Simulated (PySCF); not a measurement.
Gas-phase reaction: 2 (CH₃)₃SiH + SiH₄ → 3 (CH₃)₂SiH₂

Computed with PySCF and rigid-rotor harmonic-oscillator thermochemistry at 1 bar. † marks an energy on the PBE0/def2-TZVP geometry and frequencies; other levels use their own. 6-31G* has spherical d functions here. All species are closed-shell singlets. B3LYP is the form with VWN-RPA correlation. The harmonic model lacks anharmonicity and excited electronic states, which grow with temperature; levels with a mode under 35 cm⁻¹ are left out. Internal rotation in (CH₃)₃SiH, (CH₃)₂SiH₂ is treated as a harmonic vibration of one conformer, which makes the entropy rough.

ΔH° and ΔS° at 298 K: B3LYP/def2-TZVP† 1 kJ, 24 J/K; BLYP/def2-TZVP† 1 kJ, 24 J/K; HF/6-31G* 1 kJ, 25 J/K; HF/def2-TZVP† 1 kJ, 24 J/K.

### Question
With the heat capacities included, give log10 K (1 bar) at 500, 600, 1200, 1800, 2500 K from B3LYP/def2-TZVP†, BLYP/def2-TZVP†, HF/6-31G*, HF/def2-TZVP†.

### Answer
| T (K) | B3LYP/def2-TZVP† | BLYP/def2-TZVP† | HF/6-31G* | HF/def2-TZVP† |
|---|---|---|---|---|
| 500 | 1.1 | 1.1 | 1.2 | 1.2 |
| 600 | 1.1 | 1.1 | 1.2 | 1.2 |
| 1200 | 1.1 | 1.1 | 1.2 | 1.1 |
| 1800 | 1.1 | 1.1 | 1.2 | 1.1 |
| 2500 | 1.1 | 1.1 | 1.2 | 1.1 |
